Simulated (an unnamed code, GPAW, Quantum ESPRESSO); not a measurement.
## Simulated XPS, UPS and emission spectra of SrAl2Pt3

Aim: the valence spectrum of SrAl2Pt3 from He I to hard X-rays, and which orbitals make each feature.

Method: DFT, PBEsol, plane-wave PAW, default files, scalar-relativistic, in the first sound run; inputs show where later runs differ, in the unnamed code, Quantum ESPRESSO 7.5 and GPAW 26.7.0.

### 1. The structure

It takes space group P6/mmm (No. 191, hexagonal). Conventional cell: a = 5.663 Å, b = 5.663 Å, c = 3.894 Å, α = 90.00°, β = 90.00°, γ = 120.00°. Pt has 4 Al at 2.54 Å and 4 Pt at 2.83 Å and 4 Sr at 3.44 Å nearest. Nearest to Sr lie 6 Al at 3.27 Å and 12 Pt at 3.44 Å. Nearest to Al lie 6 Pt at 2.54 Å and 3 Al at 3.27 Å and 3 Sr at 3.27 Å. Farther neighbours are not listed.

### 2. The base run

First the ground state, then the DOS by atom and shell, which the cross sections turn into spectra. The DOS is taken on a denser mesh than the density.

Input file input.yaml:

```yaml
crystal:
  lattice:
    - [5.6629, 0.0, 0.0]
    - [-2.83145, 4.9042152591, 0.0]
    - [0.0, 0.0, 3.8939]
  atoms:
    - { symbol: Pt, position: [0.0, 0.5, 0.5] }
    - { symbol: Pt, position: [0.5, 0.5, 0.5] }
    - { symbol: Pt, position: [0.5, 0.0, 0.5] }
    - { symbol: Sr, position: [0.0, 0.0, 0.0] }
    - { symbol: Al, position: [0.3333333333, 0.6666666667, 0.0] }
    - { symbol: Al, position: [0.6666666667, 0.3333333333, 0.0] }
kpoints:
  mp_grid: { grid: [6, 6, 10] }
  band_path:
    path:
      - [[0.0, 0.0, 0.0], [0.5, 0.0, 0.0], [0.333333, 0.333333, 0.0], [0.0, 0.0, 0.0], [0.0, 0.0, 0.5], [0.5, 0.0, 0.5], [0.333333, 0.333333, 0.5], [0.0, 0.0, 0.5]]
      - [[0.5, 0.0, 0.5], [0.5, 0.0, 0.0]]
      - [[0.333333, 0.333333, 0.5], [0.333333, 0.333333, 0.0]]
    npoints: 10
scf:
  occupations: { method: fermi_dirac, width: 0.05 }
  n_extra_bands: 16
hamiltonian:
  xc: pbesol
  pseudopotentials: { kind: paw }
output:
  forces: true
  stress: true
  dos:
    projected: true
    de: 0.05
    e_range: [-36, 12]
    nscf_kmesh: { grid: [12, 12, 16] }
  fatbands: true
```

Launch:

```
> dft run input.yaml --threads 4 --pin off --max-ram 12288MiB --backend cpu --events-out ev --progress --plain --runs-dir out
```

Numbers of over 12 decimals in the logs are rounded to 6 here.

The log of the run:

```text
scf.n_extra_bands = 16 over 35 filled bands (N_el = 70.0): the run solves 51 bands
Engine: dft, x86_64-unknown-linux-gnu
Pseudopotentials: kind: paw
Pseudopotential: Pt, paw, valence charge 18, recommended cutoff 420 eV (normal), Pt.paw
Pseudopotential: Sr, paw, valence charge 10, recommended cutoff 420 eV (normal), Sr.paw
Pseudopotential: Al, paw, valence charge 3, recommended cutoff 420 eV (normal), Al.paw
Functional definition: PBEsol
  exchange = pbesol_x
  correlation = pbesol_c
Crystal: 6 atoms, lattice volume = 108.142 Å³
Basis set: ecut = 420 eV, 2125 PW (Γ), exchange–correlation on 80×80×54 points (8 copies of the dense FFT grid, shifted against one another)
Bands: 51, of which v1, the nominal top of the filled ones, is band 35 counted from 1 (34 counted from 0)
Symmetry: 24 space group operations
Space group: P6/mmm (ITA 191), of the structure as read, at distance tolerance 4.8e-5 Å
k-points: 42 of 360
Non-local potential: Pt, projectors of the file, l = 0: 3, l = 1: 2, l = 2: 2, l = 3: 1
Non-local potential: Sr, projectors of the file, l = 0: 3, l = 1: 2, l = 2: 2
Non-local potential: Al, projectors of the file, l = 0: 2, l = 1: 2, l = 2: 1
PAW form: soft (Blöchl's): semilocal exchange-correlation on the pseudo side does not see the compensation charge
PAW frozen core: Pt, regenerated for the run's functional, and the local potential with it (the file was generated under x = pbe(κ = 0.804, μ = 0.219515), c = pbe(β = 0.066725))
PAW frozen core: Sr, regenerated for the run's functional, and the local potential with it (the file was generated under x = pbe(κ = 0.804, μ = 0.219515), c = pbe(β = 0.066725))
PAW frozen core: Al, regenerated for the run's functional, and the local potential with it (the file was generated under x = pbe(κ = 0.804, μ = 0.219515), c = pbe(β = 0.066725))
PAW one-centre angular grid: Pt, 590 points (default); XC on 64 Gauss nodes
PAW one-centre angular grid: Sr, 110 points (default); XC on 64 Gauss nodes
PAW one-centre angular grid: Al, 110 points (default); XC on 64 Gauss nodes
Initial density: superposition of atomic densities (neutral atoms: chi_scale 0, normalization atom), corrected by the library's trained network
Initial wavefunctions: pseudopotential atomic-orbital guess
Functional: x = pbesol(κ = 0.804, μ = 0.123457), c = pbesol(β = 0.046)
SCF iter   1: F=—  HF=-41698.820846 eV  |F-HF|=—  |Δ(HF+E_count)|=         —  Δρ=3.25e-3  dr2=1.69e-2  ethr=1.77e-3  ⟨swp⟩=6.7  Hψ=9542  notcnv=0  defer=145
preconditioner: auto → Kerker (q_TF=auto, 2.538 Å⁻¹)  [metal: Δε(μ)=0.059 eV  Ē_g=11.407 eV  σ=0.050 eV  W_gap=0.28  n_scr=26 (ndim 8)  ℏωp=23.7 eV  f_vac=0.000  D(μ)=1.79/eV (n_scr^D=8)]
SCF iter   2: F=—  HF=-41698.825075 eV  |F-HF|=—  |Δ(HF+E_count)|=   4.23e-3  Δρ=2.56e-3  dr2=1.27e-2  ethr=2.42e-5  ⟨swp⟩=2.0  Hψ=3201  notcnv=0  defer=238
SCF iter   3: F=—  HF=-41698.822457 eV  |F-HF|=—  |Δ(HF+E_count)|=   2.62e-3  Δρ=1.04e-3  dr2=3.24e-3  ethr=1.81e-5  ⟨swp⟩=2.3  Hψ=2503  notcnv=0  defer=238
SCF iter   4: F=—  HF=-41698.821602 eV  |F-HF|=—  |Δ(HF+E_count)|=   8.55e-4  Δρ=4.35e-4  dr2=6.30e-4  ethr=4.63e-6  ⟨swp⟩=2.2  Hψ=2317  notcnv=0  defer=238
SCF iter   5: F=—  HF=-41698.821411 eV  |F-HF|=—  |Δ(HF+E_count)|=   1.90e-4  Δρ=1.16e-4  dr2=4.77e-5  ethr=9.00e-7  ⟨swp⟩=2.2  Hψ=2538  notcnv=0  defer=238
SCF iter   6: F=—  HF=-41698.821377 eV  |F-HF|=—  |Δ(HF+E_count)|=   3.43e-5  Δρ=4.07e-5  dr2=4.00e-6  ethr=6.81e-8  ⟨swp⟩=2.1  Hψ=2677  notcnv=0  defer=238
SCF iter   7: F=—  HF=-41698.821377 eV  |F-HF|=—  |Δ(HF+E_count)|=   1.03e-7  Δρ=1.01e-5  dr2=2.34e-7  ethr=5.71e-9  ⟨swp⟩=2.0  Hψ=2639  notcnv=0  defer=238
SCF iter   8: F=-41698.821377 eV  HF=-41698.821377 eV  |F-HF|=6.43e-8  |Δ(HF+E_count)|=   6.20e-9  Δρ=5.54e-6  dr2=7.33e-8  ethr=1.43e-10  ⟨swp⟩=12.0  Hψ=10639  notcnv=0
SCF 1 converged in 8 iterations: F = -41698.821377 eV  dr2 = 7.33e-8
  greatest PAW one-centre occupation: 1.000 electrons in one spin orbital (limit 2), on the Pt atom at site 1 (counted from 0), in its partial waves of l = 0
NSCF: frozen V_eff on 93 k-points
NSCF: frozen V_eff on 171 k-points
SCF converged after 8 iterations
Free energy (F): -41698.821377 eV
Harris-Foulkes:  -41698.821377 eV  (|F-HF|=6.43e-8)
Internal energy: -41698.804422 eV  (E = F + TS)
E sigma→0 (E₀):  -41698.812900 eV
Entropy (-TS):   -0.016955 eV (-2.826 meV/atom)
Fermi energy:    14.721779 eV
--- Per-component energies (eV) ---
  E_band       = -836.686910
  E_kinetic    = 2213.278147
  E_local      = -7679.744626  (includes V_loc(G=0)·N_el)
  E_nonlocal   = 830.446304
  E_hartree    = 2928.184347
  E_xc         = -1036.118951
  E_vxc        = -1133.077197  (∫ρ·V_xc dr)
  E_paw        = -31503.587708  (= ΣΔE_a)
  E_vpaw       = -923.984332  (= ΣTr[D̂ρ^β])
  E_aug_tail   = 0.000565  (compensation charges beyond the density's cutoff)
  E_ewald      = -7452.296069
  E_core_change = 1.033569  (= ΣΔE_core)
  E_smearing   = -0.016955  (= −TS)
  E_closure    = -0.000000  (closes the sum)
  Σ components = -41698.821377   (vs F -41698.821377, Δ=0.00e0)
--- Forces (eV/Å), atoms counted from 1 ---
  atom   1  Pt     0.00000000     0.00000000     0.00000000
  atom   2  Pt     0.00000000    -0.00000000     0.00000000
  atom   3  Pt     0.00000000    -0.00000000     0.00000000
  atom   4  Sr    -0.00000000     0.00000000     0.00000000
  atom   5  Al     0.00000000     0.00000000     0.00000000
  atom   6  Al     0.00000000    -0.00000000    -0.00000000
  max |Σ_I F_I| component: 1.85e-17 eV/Å
--- Stress (GPa, compression-positive) ---
       -0.341980      -0.000000       0.000000
       -0.000000      -0.341980       0.000000
        0.000000       0.000000      -0.359311
  P = ⅓ Tr σ = -0.3478 GPa (-3.478 kbar)
--- Band table (eV; the first three rows and the last of 42) ---
  k-point 0: bands = [... 31 lower, 12.6184, 14.4182, 14.5172, 14.5172, 15.0358, 16.1174, 16.1174, 17.4710, ... 12 higher]
  k-point 1: bands = [... 31 lower, 12.6234, 14.4188, 14.4710, 14.5948, 14.5948, 16.0007, 16.0007, 17.8064, ... 12 higher]
  k-point 2: bands = [... 31 lower, 12.6368, 13.3351, 14.4202, 14.7633, 14.7633, 15.5820, 15.5820, 18.5269, ... 12 higher]
  k-point 41: bands = [... 31 lower, 12.2006, 12.3000, 12.6002, 12.6002, 13.6864, 14.0528, 18.6320, 18.6320, ... 12 higher]
```

The job ended after 17 s (4 threads of AMD EPYC 7R43, shared host; peak memory 0.75 GiB).

Numbers from this step:

- free energy: -41698.8214 eV
- energy at zero smearing: -41698.8129 eV
- smearing term TS: 0.01695 eV
- Fermi energy: 14.72 eV
- symmetry operations: 24
- pressure: -0.3478 GPa
- zero of energy: Fermi level
- share of occupied states in no projected shell: 0.0162 of the occupied states in the window
- DOS at the Fermi level: 1.536 states/eV/cell

Electronic bands along the path, in eV, zero at the Fermi level; # counts the bands kept:

```
    point    #16    #17    #18    #19    #20    #21   #22   #23
        Γ  -2.04  -0.24  -0.14  -0.14   0.38   1.46  1.46  2.81
  halfway  -2.16  -1.77  -1.05   0.75   1.23   1.71  2.07  2.55
        M  -2.20  -1.99  -1.55   0.91   1.95   1.98  2.26  3.97
  halfway  -2.41  -2.27  -1.51   1.09   1.80   2.24  2.25  3.84
        K  -2.76  -2.76  -1.53   1.49   1.49   2.20  2.95  2.95
  halfway  -2.22  -1.96  -1.21   0.90   1.45   1.54  2.47  2.47
        Γ  -2.04  -0.24  -0.14  -0.14   0.38   1.46  1.46  2.81
  halfway  -2.01  -1.91  -0.24   0.18   0.18   0.56  0.56  4.05
        A  -1.92  -1.80  -1.80  -1.57  -0.23   0.31  0.31  3.29
  halfway  -2.20  -2.11  -1.77  -1.56  -1.05   0.69  1.08  4.05
        L  -2.75  -2.50  -2.03  -1.82  -0.52   1.29  1.31  3.47
  halfway  -2.70  -2.31  -2.04  -1.87  -0.58  -0.21  2.83  3.73
        H  -2.46  -2.36  -2.06  -2.06  -0.97  -0.60  3.97  3.97
  halfway  -2.40  -2.13  -1.77  -1.34  -0.94  -0.09  1.84  3.89
        A  -1.92  -1.80  -1.80  -1.57  -0.23   0.31  0.31  3.29
jump to L  -2.75  -2.50  -2.03  -1.82  -0.52   1.29  1.31  3.47
  halfway  -2.36  -2.01  -0.41  -0.37   0.76   0.86  2.60  2.80
        M  -2.20  -1.99  -1.55   0.91   1.95   1.98  2.26  3.97
jump to H  -2.46  -2.36  -2.06  -2.06  -0.97  -0.60  3.97  3.97
  halfway  -2.56  -2.56  -1.37   0.32   0.32   1.99  2.32  2.32
        K  -2.76  -2.76  -1.53   1.49   1.49   2.20  2.95  2.95
```

Of the projections kept (Pt s, Pt d, Sr s, Al s, Al p, not projected), the largest for each band there; the rest of the weight can lie on other orbitals:

```
point        #16        #17        #18        #19        #20                 #21                 #22                 #23
    Γ  Pt d 0.98  Pt d 1.00  Al p 0.79  Al p 0.79  Al p 0.96           Pt d 0.55           Pt d 0.55  not projected 0.57
    M  Pt d 1.00  Pt d 0.99  Pt d 0.28  Pt d 0.66  Al p 0.63           Al p 0.53  not projected 0.51           Al p 0.49
    K  Pt d 0.82  Pt d 0.82  Pt d 0.88  Al p 0.41  Al p 0.41  not projected 0.47           Al p 0.52           Al p 0.52
    Γ  Pt d 0.98  Pt d 1.00  Al p 0.79  Al p 0.79  Al p 0.96           Pt d 0.55           Pt d 0.55  not projected 0.57
    A  Pt d 0.97  Al p 0.94  Al p 0.94  Al p 0.94  Pt d 1.00  not projected 1.00  not projected 1.00           Pt s 0.75
    L  Pt d 0.88  Pt d 0.99  Pt d 0.99  Pt d 0.48  Al p 0.73           Pt d 0.42  not projected 0.55  not projected 0.32
```

The DOS has structure finer than the step of the table below, so its rows give means over 1 eV, whole bins alone (the curve runs from -36.0 to 8.72 eV). Peaks (eV: height): total -34.8: 13.6, -16.9: 37.8, -5.5: 7.42, -4.5: 11.0; Pt 5d -4.5: 9.63, -4.1: 8.35, -3.5: 8.73, -2.5: 8.27; Al 3p -5.5: 1.69, -4.9: 1.18, 0.9: 1.17, 1.8: 1.17; Pt 6s -5.5: 0.788, 3.8: 0.629, 4.4: 0.539, 5.5: 0.531; Al 3s -7.1: 1.73, -6.5: 0.877, -4.0: 0.394, 3.6: 0.549.

* holds the states left over by the projection beside any projected weight of its own, shared among the starred shells. DOS against E, zero at the Fermi level; means over each step; 7 of 11 lines; values in states/eV/cell:

```
E (eV)  total    Pt 5d    Al 3p    Pt 6s    Al 3s   Pt 6p*    Sr 5s
   -35   2.00  0.00421   0.0708  0.00699  0.00343   1.9e-4   0.0130
   -34      0        0        0        0        0        0        0
   -33      0        0        0        0        0        0        0
   -32      0        0        0        0        0        0        0
   -31      0        0        0        0        0        0        0
   -30      0        0        0        0        0        0        0
   -29      0        0        0        0        0        0        0
   -28      0        0        0        0        0        0        0
   -27      0        0        0        0        0        0        0
   -26      0        0        0        0        0        0        0
   -25      0        0        0        0        0        0        0
   -24      0        0        0        0        0        0        0
   -23      0        0        0        0        0        0        0
   -22      0        0        0        0        0        0        0
   -21      0        0        0        0        0        0        0
   -20      0        0        0        0        0        0        0
   -19      0        0        0        0        0        0        0
   -18      0        0        0        0        0        0        0
   -17   6.00   0.0232   0.0957   0.0279   0.0189  0.00102  0.00669
   -16      0        0        0        0        0        0        0
   -15      0        0        0        0        0        0        0
   -14      0        0        0        0        0        0        0
   -13      0        0        0        0        0        0        0
   -12      0        0        0        0        0        0        0
   -11      0        0        0        0        0        0        0
   -10  0.150   0.0151  0.00554   0.0696   0.0405   4.3e-4   0.0176
    -9  0.806   0.0956   0.0885    0.338    0.222  0.00543   0.0409
    -8   1.09    0.190    0.225    0.364    0.264   0.0113   0.0180
    -7   1.96    0.858    0.225    0.256    0.573   0.0205   0.0156
    -6   2.99     1.81    0.520    0.210    0.344   0.0251   0.0609
    -5   5.44     4.15    0.779    0.326   0.0506   0.0361   0.0739
    -4   8.61     7.22    0.714    0.280    0.147    0.100   0.0904
    -3   8.01     6.92    0.438    0.339   0.0776    0.117   0.0618
    -2   5.51     4.67    0.367    0.127    0.175    0.104   0.0288
    -1   2.50     1.14    0.732    0.117    0.203    0.156   0.0961
     0   1.85    0.484    0.655    0.152    0.148    0.276   0.0396
     1   2.55    0.810    0.891    0.178    0.153    0.352   0.0376
     2   2.43    0.433    0.865    0.151    0.109    0.565    0.121
     3   1.47    0.144    0.409    0.129    0.108    0.451   0.0801
     4   3.15    0.279    0.682    0.514    0.365    0.874    0.146
     5   3.40    0.170    0.538    0.430    0.252     1.37    0.191
     6   4.10    0.118    0.446    0.368    0.262     2.05    0.168
     7   3.68   0.0876    0.563    0.284    0.144     1.77    0.243
     8   3.90   0.0776    0.498    0.205    0.107     2.13    0.176
```

This run's widths, added to any smearing of the DOS itself: Gaussian 0.45 eV, Lorentzian 0.2 eV plus 0.08 an eV of depth. The intensity by binding energy, zero at the Fermi level; values in % of the maximum within 13 eV:

```
binding energy (eV)  21.2 eV  150 eV  1486.7 eV  5414.7 eV  5950 eV
                0.0     8.30    12.7       7.93       7.99     8.04
                2.5     97.9    95.7       97.7       97.6     97.6
                5.0     58.8    63.4       59.4       59.6     59.6
                7.5     11.2    20.5       12.4       12.9     13.1
               10.0     1.69    3.95       2.40       2.53     2.59
               12.5        -    2.16       1.63       1.40     1.41
               15.0        -    6.86       5.33       4.04     4.03
               17.5        -    27.1       21.1       15.6     15.6
               20.0        -    2.88       2.19       1.71     1.71
               22.5        -    1.20      0.839      0.738    0.749
               25.0        -   0.904      0.550      0.571    0.590
               27.5        -    1.05      0.538      0.669    0.705
               30.0        -    1.87      0.826       1.19     1.27
               32.5        -    5.86       2.38       3.72     3.99
               35.0        -    17.7       7.04       11.2     12.0
```

Maxima picked by a test of local sharpness, so broad peaks and shoulders can be missing; peaks within 0.45 eV of a curve's cut are left out. Valence peaks, by row:

```
photon energy (eV)  binding energy (eV)  height (% of the maximum within 13 eV)  main shell  its share (%)
              21.2                  3.4                                     100       Pt 5d          98.68
              21.2                  2.6                                   98.56       Pt 5d          98.64
               150                34.75                                   18.19       Sr 4s          98.24
               150                 16.9                                   40.71       Sr 4p          97.32
               150                    7                                   25.47       Pt 5d          52.05
               150                 3.55                                     100       Pt 5d          89.83
              1487                34.75                                   7.251       Sr 4s          98.25
              1487                 16.9                                   31.75       Sr 4p          98.51
              1487                  3.4                                     100       Pt 5d          98.46
              5415                34.75                                   11.53       Sr 4s          99.02
              5415                 16.9                                   23.45       Sr 4p          97.75
              5415                  3.4                                     100       Pt 5d           97.7
              5950                34.75                                   12.39       Sr 4s          99.08
              5950                 16.9                                   23.33       Sr 4p          97.68
              5950                  3.4                                     100       Pt 5d          97.51
```

The intensity has structure finer than the step of the table below, so its rows give means over 2 eV, whole bins alone (the curve runs from -36.0 to 1.43 eV). Peaks (eV: height): Pt L-beta5 -3.5: 100.0; Al K-beta -5.4: 99.9, -0.7: 96.6; Al K-beta, E along x -4.9: 98.8, -0.7: 118; Al K-beta, E along y -4.9: 98.8, -0.7: 118; Al K-beta, E along z -5.5: 117, -3.5: 99.2.

Shapes are the site's partial DOS without matrix elements, which overweights lines from ligand s bands. Intensity against emission energy less the core level's binding energy, zero at the Fermi level; means over each step; values in % of the unpolarised maximum:

```
emission energy less the core level's binding energy (eV)  Pt L-beta5  Al K-beta  Al K-beta, E along x  Al K-beta, E along y  Al K-beta, E along z  Al L2,3
                                                      -34        1.03       1.69                  2.46                  2.46                 0.135    0.150
                                                      -32        1.18      0.663                 0.930                 0.930                 0.129   0.0816
                                                      -30        1.36      0.350                 0.454                 0.454                 0.143   0.0710
                                                      -28        1.59      0.276                 0.330                 0.330                 0.168   0.0781
                                                      -26        1.89      0.275                 0.311                 0.311                 0.204   0.0936
                                                      -24        2.29      0.320                 0.352                 0.352                 0.255    0.119
                                                      -22        2.82      0.430                 0.479                 0.479                 0.334    0.163
                                                      -20        3.57      0.755                 0.889                 0.889                 0.486    0.261
                                                      -18        4.65       2.77                  3.62                  3.62                  1.08    0.874
                                                      -16        6.26       3.33                  4.29                  4.29                  1.40     1.13
                                                      -14        8.84       1.45                  1.50                  1.50                  1.36    0.790
                                                      -12        13.5       2.03                  1.78                  1.78                  2.54     1.73
                                                      -10        22.5       6.79                  5.10                  5.10                  10.2     13.9
                                                       -8        40.4       27.8                  20.3                  20.3                  42.7     58.3
                                                       -6        70.4       66.3                  60.1                  60.1                  78.7     51.8
                                                       -4        96.5       84.7                  82.9                  82.9                  88.2     21.1
                                                       -2        85.1       64.3                  65.2                  65.2                  62.4     30.2
                                                        0        50.4       51.1                  59.9                  59.9                  32.2     17.1
```

(Part 1 of 8 ends here.)

[Logs are printed without paths, hosts, clocks, repeated set-up lines and the standing remarks that a program may print on its own settings, such as how far it seeks lower states.]

[Hosts, paths, dates, database ids (printed as entryN), source tags and the programs' standing remarks are cut or masked in the printed files.]

[Maps of the electrostatic potential energy from the unnamed code leave out the sawtooth potential of an applied field or a dipole correction, so their vacuum need not be flat; work functions include it.]

[Peak lists hold at most the 14 tallest peaks of each spectrum; further lines can be left out.]
